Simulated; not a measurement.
# Variants of one calculation on InP (F-43m, 2 atoms in the cell)

```yaml
crystal:
  lattice:
    - [0.00000, 2.91153, 2.91153]
    - [2.91153, 0.00000, 2.91153]
    - [2.91153, 2.91153, 0.00000]
  atoms:
    - { symbol: In, position: [0.00000, 0.00000, 0.00000] }
    - { symbol: P, position: [0.25000, 0.25000, 0.25000] }
```

Base run A: PBE0 run with an electronic-structure code, self-consistent single point.

Its settings: basis.ecutwfc = 420 eV; kpoints.mp_grid.grid = 7 7 7; hamiltonian.xc = pbe0; hamiltonian.pseudopotentials = {kind: paw}, with the files named one by one; scf.occupations.method = gaussian; scf.occupations.width = 0.02 eV.

The starting cell comes from a database of computed structures (which also holds hypothetical and non-ambient phases and stackings), without a prior relaxation at this level. Its lattice was rescaled by a random factor within 2.5 % of one. The program's pressure includes its estimate of the finite-basis (Pulay) stress.

ΔF is the free energy per atom less that of run A. A dash stands where there is no value to compare (another energy zero or no entropy term, no result, no spin, no clean gap, or a mesh too coarse for one). Absolute energies have different zeros for different potentials, functionals, Hubbard and dispersion terms and are not compared across them.

Run A gave: pressure (GPa) 2.84; gap on the mesh (eV) 2.219; k-points 20; rough core time (s) 60.

Runs:
- B: hamiltonian.xc: pbe0 → pbe [PBE]
- C: hamiltonian.xc: pbe0 → hse06 [HSE06]
- D: kpoints.mp_grid.grid: 7 7 7 → 4 4 4
- E: scf.convergence.dr2_threshold: default (1e-07 eV) → 1e-12 eV
- F: scf.mixing.algorithm: default (the program chose MSR1) → anderson
- G: scf.mixing.preconditioner: default (the program chose none) → resta; scf.mixing.eps_inf: default → 5

Question: What does run C change against A?

Answer: The pressure goes from 2.84 to 3.05 GPa and the gap on the mesh goes from 2.219 to 1.616 eV.

Question: What does run D change against A?

Answer: The free energy rises by 44.7 meV/atom, the pressure goes from 2.84 to 3.08 GPa and the gap on the mesh goes from 2.219 to 2.323 eV.

Question: What does run B change against A?

Answer: The pressure goes from 2.84 to 4.85 GPa and the gap on the mesh goes from 2.219 to 0.821 eV.

```
run  ΔF (meV/atom)  pressure (GPa)  gap on the mesh (eV)  k-points  rough core time (s)
---  -------------  --------------  --------------------  --------  -------------------
A             0.00            2.84                 2.219        20                   60
B                –            4.85                 0.821        20                    1
C                –            3.05                 1.616        20                   70
D             44.7            3.08                 2.323         8                   10
E             0.00            2.84                 2.219        20                   50
F             0.00            2.84                 2.219        20                   50
G             0.00            2.84                 2.219        20                   50
```

Keys are those of the program.
